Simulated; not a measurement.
A self-consistent single point of BN (R3m, 2 atoms in the cell) with the unnamed code.

Method: PBE (plane waves, PAW; the unnamed code).

```
CELL_PARAMETERS angstrom
      0.00000     1.79846     1.79846
      1.79846     0.00000     1.79846
      1.79846     1.79846     0.00000
ATOMIC_POSITIONS crystal
  B  0.00803 0.00803 0.00803
  N  0.25000 0.25000 0.25000
```

Reference input (self-consistent single point, DFT, PBE, plane waves, default PAW files): basis.ecutwfc = 420 eV; kpoints.mp_grid.grid = 12 12 12; hamiltonian.xc = pbe; hamiltonian.pseudopotentials = {kind: paw} (the program's default PAW files); scf.occupations.method = fermi_dirac; scf.occupations.width = 0.02 eV. This run's input differs from it in these lines:

Input for the unnamed code:
```diff
@@ -10,3 +10,3 @@
 basis:
-  ecutwfc: 420.0
+  ecutwfc: 145.0
 kpoints:
```

Output (repeated stretches shortened):

```
SCF iter   1: F=—  HF=-530.650270 eV  |F-HF|=—  |Δ(HF+E_count)|=         —  Δρ=2.17e-1  dr2=2.64e0  ethr=1.77e-3  ⟨swp⟩=4.1  Hψ=9099  notcnv=0
all-band conjugate gradients solve this SCF's bands
preconditioner: auto → none
SCF iter   2: F=—  HF=-529.746381 eV  |F-HF|=—  |Δ(HF+E_count)|=   9.04e-1  Δρ=1.06e-1  dr2=6.03e-1  ethr=1.77e-3  ⟨swp⟩=2.1  Hψ=4483  notcnv=0
SCF iter   3: F=—  HF=-529.474059 eV  |F-HF|=—  |Δ(HF+E_count)|=   2.72e-1  Δρ=3.12e-3  dr2=5.13e-4  ethr=1.77e-3  ⟨swp⟩=2.2  Hψ=3064  notcnv=0
SCF iter   4: F=—  HF=-529.474143 eV  |F-HF|=—  |Δ(HF+E_count)|=   8.36e-5  Δρ=3.16e-4  dr2=8.44e-6  ethr=6.41e-6  ⟨swp⟩=2.6  Hψ=2834  notcnv=0
SCF iter   5: F=—  HF=-529.472342 eV  |F-HF|=—  |Δ(HF+E_count)|=   1.80e-3  Δρ=5.37e-5  dr2=1.92e-7  ethr=1.05e-7  ⟨swp⟩=2.1  Hψ=2159  notcnv=0
SCF iter   6: F=-529.472342 eV  HF=-529.472342 eV  |F-HF|=8.86e-11  |Δ(HF+E_count)|=   2.23e-8  Δρ=1.13e-5  dr2=7.33e-9  ethr=1.25e-9  ⟨swp⟩=4.9  Hψ=6869  notcnv=0
SCF 1 converged in 6 iterations: F = -529.472342 eV  dr2 = 7.33e-9
Free energy (F): -529.472342 eV
Internal energy: -529.472342 eV  (E = F + TS)
E sigma→0 (E₀):  -529.472342 eV
Fermi energy:    14.108991 eV
--- Forces (eV/Å), atoms counted from 1 ---
  atom   1  B     -0.16667661    -0.16667661    -0.16667661
  atom   2  N      0.16631749     0.16631749     0.16631749
--- Stress (GPa, compression-positive) ---
       35.636551      -3.912956      -3.912956
       -3.912956      35.636551      -3.912956
       -3.912956      -3.912956      35.636551
  P = ⅓ Tr σ = 35.6366 GPa (356.366 kbar)
  The stress holds the Pulay correction. Without it, at fixed plane waves, as pw.x and ABINIT print it: P = -258.5721 GPa
```

The run converged in 6 iterations. Against the reference run the free energy rises by 6.38 eV/atom, the pressure goes from 9.77 to 35.64 GPa, the largest force goes from 1.399 to 0.289 eV/Å and the gap on the mesh goes from 4.205 to 4.364 eV.

The starting cell has typed, rounded lattice constants, without a prior relaxation at this level. Its lattice was rescaled by up to half a per cent. One atom was moved a little off its site on purpose. The unnamed code's pressure includes its estimate of the finite-basis (Pulay) stress. Without the estimate this run gives -258.57 GPa. The cutoff lies below the one recommended for these files.
